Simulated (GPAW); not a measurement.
# A worked fit of the energy against the cutoff, with one run withheld: Li2O (I4mm, 3 atoms in the cell)

```xyz
3
Lattice="0.0000 2.2984 2.2984 2.2984 0.0000 2.2984 2.2984 2.2984 0.0000" Properties=species:S:1:pos:R:3 pbc="T T T"
Li     1.1492     1.1492     1.1492
Li     3.4477     3.4477     3.4477
O      0.0000     0.0000     0.0500
```

Method: LDA (Perdew-Wang 92), GPAW PAW datasets LDA (gpaw-data 1.0.1) (plane waves; GPAW).

Base settings: mode = pw; ecut = 900 eV; xc = LDA; kpts = 3 3 3; mesh shift (steps) = 0 0 0; occupations.name = fermi-dirac; occupations.width = 0.02 eV; nbands = -8; convergence.density = 1e-05 e/electron; convergence.energy = 1e-05 eV/electron.

The last step of the ladder, which sets the zero, is ecut = 2160 eV.

The starting cell has typed, rounded lattice constants, without a prior relaxation at this level. Its lattice was rescaled by up to half a per cent. One atom was moved a little off its site on purpose.

An empirical form for the window shown: the miss falls exponentially with the largest wave vector, which goes as √cutoff: ln(ΔF) = a + b·√cutoff.

| ecut | √cutoff (√eV) | F less the last step's (meV/atom) | ln of it |
|---|---|---|---|
| 360 eV | 18.974 | 1154.02 | 7.051 |
| 405 eV | 20.125 | 606.52 | 6.408 |
| 450 eV | 21.213 | ? | ? |
| 495 eV | 22.249 | 162.30 | 5.089 |
| 540 eV | 23.238 | 81.54 | 4.401 |

Problem. Fit the line to the 4 rows given and predict the withheld one.

Solution. Means: x̄ = 21.146, ȳ = 5.7373. Σ(x − x̄)(y − ȳ) = -7.049 and Σ(x − x̄)² = 11.35, so b = -0.6209 and a = ȳ − b·x̄ = 18.867; ΔF halves for each 1.12 in √cutoff. The largest residual of the fitted rows is 0.038. At x = 21.213 the line gives 5.696, that is 298 meV/atom. The run gave 309.77 meV/atom, a miss of 11.77 meV/atom (4 %). The table is a window of a longer ladder. The rows were chosen because the form fits them, the withheld one included, so this shows the method and is no test of the form.

Left out of this page: 10 runs of the series outside the window shown, repeating another row's setting, or not comparable.
